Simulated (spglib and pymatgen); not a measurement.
EuGa3Cu: one structure

A powder of EuGa3Cu is tetragonal.

Simulated powder pattern, Cu Kα, λ = 1.54184 Å (kinematic, ideal powder, no thermal factors, no anomalous dispersion; the 18 strongest lines at most, above 1 %, up to 2θ = 90°):

```tsv
2θ (°)	I/Imax (%)
30.09	19
33.07	70
33.72	6.4
34.59	100
43.07	56
45.81	8.5
47.95	32
55.35	32
55.79	5.9
60.88	13
62.54	18
66.40	23
70.91	5.8
72.60	7.0
73.48	21
82.48	6.4
86.70	14
88.30	8.6
```

What lattice and cell parameters give these lines?

Centring I, a = b = 4.201 Å, c = 10.632 Å, α = β = γ = 90.00°. Lines: 30.09° (110), 33.07° (103), 33.72° (004), 34.59° (112), 43.07° (200), 45.81° (114), 47.95° (105), 55.35° (213), 55.79° (204), 60.88° (116), 62.54° (220), 66.40° (215), 70.91° (008), 72.60° (303), 73.48° (312), 82.48° (305), 86.70° (208), 88.30° (323). The structure behind the pattern has space group I-4m2 (No. 119); the lines alone need not fix it.

The structure is the DFT-relaxed one (GGA, GGA+U or r2SCAN) of Materials Project entry mp-1225152. Analysis: spglib and pymatgen, 0.01 Å.
